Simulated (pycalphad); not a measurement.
An equivalent pycalphad script:

```python
from pycalphad import Database, equilibrium, calculate, variables as v
import numpy as np
db = Database('COST507.tdb')
comps = ['CU', 'NI', 'VA']
phases = ['FCC_A1', 'LIQUID']
eq = equilibrium(db, comps, phases, {v.X('NI'): 0.0073, v.T: np.arange(1950, 499, -25), v.P: 101325, v.N: 1}, output=['HM', 'SM'])
```

Source of the numbers: pycalphad with the COST 507 light-alloy database (1999); pressure 1 atm. The database dates from 1999; later assessments differ in places, in temperatures and in the compounds included. Phase fractions are per mole of atoms. Kinetics are ignored, which matters at the lower temperatures.

Results at three of the temperatures:

```
T = 1350.00 K, P = 101325 Pa, N = 1 mol of atoms
G = -71121 J/mol, H = 29141 J/mol, S = 74.27 J/(mol K)  (SER reference)
chemical potentials (J/mol): Cu -70811, Ni -113311
phase             fraction      x(Cu)      x(Ni)
FCC_A1              1.0000     0.9927     0.0073
```

```
T = 1225.00 K, P = 101325 Pa, N = 1 mol of atoms
G = -62015 J/mol, H = 25436 J/mol, S = 71.39 J/(mol K)  (SER reference)
chemical potentials (J/mol): Cu -61740, Ni -99374
phase             fraction      x(Cu)      x(Ni)
FCC_A1              1.0000     0.9927     0.0073
```

```
T = 825.00 K, P = 101325 Pa, N = 1 mol of atoms
G = -35593 J/mol, H = 13974 J/mol, S = 60.08 J/(mol K)  (SER reference)
chemical potentials (J/mol): Cu -35429, Ni -57861
phase             fraction      x(Cu)      x(Ni)
FCC_A1              1.0000     0.9927     0.0073
```

Changes of the phase set, refined by bisection:

```json
[
 {"T (°C)": "1089.1", "phases above": "liquid", "phases below": "fcc + liquid"},
 {"T (°C)": "1087.5", "phases above": "fcc + liquid", "phases below": "fcc"}
]
```

FCC_A1 is fcc.
